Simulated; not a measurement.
Gas-phase reaction in SMILES: [GeH3][c]1c[c]co1 -> [GeH2][c]1ccco1

Property: isomerisation energy (enthalpy at 298 K), in kcal/mol. Conventions: LANL2DZ with its own core potentials from Na on; spin-orbit terms left out; dispersion terms only where a functional's name holds one; UHF or UKS for open shells; non-relativistic; 6-31G* and kin with 6d, 5d where marked. First-principles rows: single points at B3LYP-D3(BJ) geometries, with unscaled harmonic terms from B3LYP/6-31G* (LANL2DZ past Ar) at its own minima.

| level | program | isomerisation energy (enthalpy at 298 K) (kcal/mol) |
|---|---|---|
| PBE/STO-3G | unnamed code | -24.3 |
| PBE/3-21G | unnamed code | -39.7 |
| PBE/LANL2DZ | unnamed code | -40.9 |
| PBE/6-31G* | unnamed code | -38.4 |
| PBE/def2-SVP | unnamed code | -37.5 |
| PBE/6-31G* with LANL2DZ past Ar | unnamed code | -39.4 |
| PBE/def2-TZVPD | unnamed code | -37.5 |

No value to compare with is used here. The 6 habitual levels span -40.9 (PBE/LANL2DZ) to -24.3 kcal/mol (PBE/STO-3G); PBE/def2-TZVPD gives -37.5.

The sets are all those run for this method; left out are runs that failed, that the program found above a lower state of the same kind, or whose <S^2> lies over 0.5 above the pure value.
